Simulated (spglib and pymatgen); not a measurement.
# RbZn$_{4}$As$_{3}$: a form to analyse

RbZn4As3: tetragonal, a = 4.1501 Å, b = 4.1501 Å, c = 10.4183 Å, α = 90.00°, β = 90.00°, γ = 90.00°.

### Question
Give the spacings of the planes (310) and (0 1 -1) and the angle between them.

### Answer
d(310) = 1.312 Å, d(0 1 -1) = 3.855 Å, angle between normals 72.9°; both lie in the zone [-1 3 3].

### Question
Give the spacings of the planes (010) and (223) and the angle between them.

### Answer
d(010) = 4.150 Å, d(223) = 1.352 Å, angle between normals 49.4°; both lie in the zone [3 0 -2].

### Question
Compute d for (3 -2 2) and (-1 0 2) and their interplanar angle.

### Answer
d(3 -2 2) = 1.124 Å, d(-1 0 2) = 3.246 Å, angle between normals 120.1°; both lie in the zone [-2 -4 -1].

Coordinates from mp-975144 of the Materials Project (computed, not measured). (spglib and pymatgen; tolerance 0.01 Å.)
